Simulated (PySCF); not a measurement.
Gas-phase reaction: 2 CO + 2 NO → 2 CO2 + N2

Computed with PySCF (xtb for GFN2) and rigid-rotor harmonic-oscillator thermochemistry at 1 bar. 'Table' is the NASA 1993 thermochemical table (part measured, part estimated). † marks an energy on the PBE0/def2-TZVP geometry and frequencies; other levels use their own. MP2 freezes the core. 6-31G* has spherical d functions here. Open shells (unrestricted): NO (multiplicity 2); the rest are closed-shell singlets. GFN2 has no spin-polarisation term. Spin-orbit splitting is ignored; it lowers the true energy and changes the entropy of NO. B3LYP is the form with VWN-RPA correlation. MP2 isn't extrapolated to the basis-set limit.

Levels: a) B3LYP/def2-TZVP†; b) HF/6-31G*; c) MP2/def2-SVP†; d) PBE0/def2-QZVP†; e) GFN2-xTB.

Order the levels by the distance of their ΔH°(298 K) from the table for this reaction, closest first.

a (-4 kJ), d (-31 kJ), c (-54 kJ), b (+134 kJ), e (-493 kJ)

The table gives -748 kJ. The order holds for this reaction alone, and for the 1993 entries, some of which have been revised since.
